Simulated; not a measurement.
This concerns the energy of one form of ZrO2 over another. The value is E(A) − E(B), in meV per atom.

A: ZrO2 (Cmmm), 12 atoms in the cell, strained: lattice held at the given values; this is a structure built by hand that this text hasn't matched to a measured one, k-point mesh 10×5×4 on the run's own vectors.
```xyz
12
Lattice="3.1113 0.0000 0.0000 0.0000 6.3392 0.0000 0.0000 0.0000 7.3417" Properties=species:S:1:pos:R:3 pbc="T T T"
Zr     0.0000     0.0000     0.0000
Zr     1.5557     0.0000     3.6709
O      0.0000     5.1173     3.6709
O      0.0000     1.2219     3.6709
O      1.5557     0.0000     1.4489
O      1.5557     0.0000     5.8928
Zr     0.0000     3.1696     3.6709
Zr     1.5557     3.1696     0.0000
O      0.0000     1.9477     0.0000
O      0.0000     4.3915     0.0000
O      1.5557     3.1696     5.1197
O      1.5557     3.1696     2.2220
```

B: ZrO2 (rutile, P4₂/mnm), 6 atoms in the cell; this is a cell whose start was taken from, or built on, an entry of a structure database, and that this text hasn't matched to a measured one, k-point mesh 10×8×8 on the run's own vectors.
```xyz
6
Lattice="0.0000 0.0000 3.2640 4.9012 0.0000 0.0000 0.0000 4.9012 0.0000" Properties=species:S:1:pos:R:3 pbc="T T T"
Zr     0.0000     0.0000     0.0000
Zr     2.4506     2.4506     1.6320
O      3.4023     1.4990     0.0000
O      1.4990     3.4023     0.0000
O      0.9517     0.9517     1.6320
O      3.9496     3.9496     1.6320
```

Plane-wave PAW calculations with the program, its default PAW set, cutoff 420 eV, 500 eV for r2SCAN. The structures are at rest with PBE, within the held lattices; other levels are single points on them. HSE06 runs on coarser k-point meshes, mended by the PBE difference between the two meshes. Neutral cells; Fermi-Dirac smearing of at most 0.05 eV in the solids, energies taken to zero width. The lattices are those relaxed with PBE or held as stated, so at other levels the solids can be strained, which adds to the spread. A dispersion term (D3(BJ), or D4 for r2SCAN) was computed beside these levels and is taken off wherever the name lacks it. The PAW files were made for PBE and serve at the other functionals too. Space groups of crystals are read within 0.01 Å. Nuclei at rest; no vibrational terms. Cells are local rest points, mostly with their start's symmetry. No phonons were computed, so the higher form may be unstable once its symmetry is let go.

Task: What is the computed value (HSE06)?

Result: 235 meV/atom for A less B, so ZrO2 (rutile, P4₂/mnm) (B) lies lower.

Task: What do the other levels give, and how wide is the spread?

Result: 
| Method | value (meV/atom) | less HSE06 |
|---|---|---|
| PBE | 263 | 28 |
| r2SCAN | 252 | 17 |

The levels shown span 28 meV/atom, from HSE06 (235) to PBE (263).
